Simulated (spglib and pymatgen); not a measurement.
Nb₄Si₇Ni₄: tetragonal, a = 12.6494 Å, b = 12.6494 Å, c = 5.0234 Å, α = 90.00°, β = 90.00°, γ = 90.00°.

Task: Give the spacings of the planes (132) and (2 -1 2) and the angle between them.

Result: d(132) = 2.127 Å, d(2 -1 2) = 2.296 Å, angle between normals 42.0°; both lie in the zone [8 2 -7].

Task: Give the spacings of the planes (301) and (-1 1 0) and the angle between them.

Result: d(301) = 3.230 Å, d(-1 1 0) = 8.944 Å, angle between normals 122.8°; both lie in the zone [-1 -1 3].

Task: Compute d for (133) and (-1 2 3) and their interplanar angle.

Result: d(133) = 1.545 Å, d(-1 2 3) = 1.606 Å, angle between normals 15.8°; both lie in the zone [3 -6 5].

Coordinates from mp-1193423 of the Materials Project (computed, not measured). By spglib and pymatgen, symprec 0.01 Å.
